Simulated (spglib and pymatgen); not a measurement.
Space group P2₁/m (No. 11); a = 5.0722 Å, b = 9.6308 Å, c = 7.5162 Å, α = 90.00°, β = 99.80°, γ = 90.00°

```
atom  site  symmetry       x       y       z
----  ----  --------  ------  ------  ------
La      2e         m  0.0853  0.7500  0.0009
V       2e         m  0.2625  0.2500  0.6525
V       4f         1  0.4400  0.0725  0.3007
O       2e         m  0.0670  0.7500  0.3495
O       2e         m  0.2769  0.2500  0.2736
O       4f         1  0.3873  0.0919  0.5601
O       4f         1  0.2190  0.5122  0.1459
O       2e         m  0.6175  0.7500  0.1223
O       4f         1  0.7133  0.1108  0.2140
```

Q: List all atoms of the conventional cell.

A: 26 atoms, in fractional coordinates:

```json
[
 {"atom": "La", "x": "0.0853", "y": "0.7500", "z": "0.0009"},
 {"atom": "La", "x": "0.9147", "y": "0.2500", "z": "0.9991"},
 {"atom": "V", "x": "0.2625", "y": "0.2500", "z": "0.6525"},
 {"atom": "V", "x": "0.7375", "y": "0.7500", "z": "0.3475"},
 {"atom": "V", "x": "0.4400", "y": "0.0725", "z": "0.3007"},
 {"atom": "V", "x": "0.4400", "y": "0.4275", "z": "0.3007"},
 {"atom": "V", "x": "0.5600", "y": "0.5725", "z": "0.6993"},
 {"atom": "V", "x": "0.5600", "y": "0.9275", "z": "0.6993"},
 {"atom": "O", "x": "0.0670", "y": "0.7500", "z": "0.3495"},
 {"atom": "O", "x": "0.9330", "y": "0.2500", "z": "0.6505"},
 {"atom": "O", "x": "0.2769", "y": "0.2500", "z": "0.2736"},
 {"atom": "O", "x": "0.7231", "y": "0.7500", "z": "0.7264"},
 {"atom": "O", "x": "0.3873", "y": "0.0919", "z": "0.5601"},
 {"atom": "O", "x": "0.3873", "y": "0.4081", "z": "0.5601"},
 {"atom": "O", "x": "0.6127", "y": "0.5919", "z": "0.4399"},
 {"atom": "O", "x": "0.6127", "y": "0.9081", "z": "0.4399"},
 {"atom": "O", "x": "0.2190", "y": "0.5122", "z": "0.1459"},
 {"atom": "O", "x": "0.2190", "y": "0.9878", "z": "0.1459"},
 {"atom": "O", "x": "0.7810", "y": "0.0122", "z": "0.8541"},
 {"atom": "O", "x": "0.7810", "y": "0.4878", "z": "0.8541"},
 {"atom": "O", "x": "0.3825", "y": "0.2500", "z": "0.8777"},
 {"atom": "O", "x": "0.6175", "y": "0.7500", "z": "0.1223"},
 {"atom": "O", "x": "0.2867", "y": "0.6108", "z": "0.7860"},
 {"atom": "O", "x": "0.2867", "y": "0.8892", "z": "0.7860"},
 {"atom": "O", "x": "0.7133", "y": "0.1108", "z": "0.2140"},
 {"atom": "O", "x": "0.7133", "y": "0.3892", "z": "0.2140"}
]
```

Coordinates from mp-29855 of the Materials Project (computed, not measured). By spglib and pymatgen, symprec 0.01 Å.
